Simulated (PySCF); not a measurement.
Gas-phase reaction: 4 (CH3)3Si + Si(CH3)4 ⇌ 5 ethylsilane + 2 C3H4 (allene)

Energies from PySCF (xtb for GFN2), thermal terms from the rigid-rotor harmonic-oscillator model, ideal gas at 1 bar. † marks an energy on the PBE0/def2-TZVP geometry and frequencies; other levels use their own. Open shells (unrestricted): (CH3)3Si (multiplicity 2); the rest are closed-shell singlets. GFN2 has no spin-polarisation term. (CH3)3Si: computed as isolated molecules; such fragments, hydroxides, amides, oligomers or adducts are transient or little studied in the gas.

| level | ΔH°(298 K), kJ |
|---|---|
| BLYP/def2-TZVP† | 200 |
| GFN2-xTB | … |
| HF/def2-TZVP† | … |
| M06-2X/def2-TZVP† | 340 |
| PBE0/def2-TZVP | 362 |
| ωB97M-V/def2-TZVP† | 290 |
| ωB97X-V/def2-TZVP† | … |

Task: Complete the blanks.

Result: 
- GFN2-xTB, ΔH°(298 K), kJ: -449
- HF/def2-TZVP†, ΔH°(298 K), kJ: 312
- ωB97X-V/def2-TZVP†, ΔH°(298 K), kJ: 299
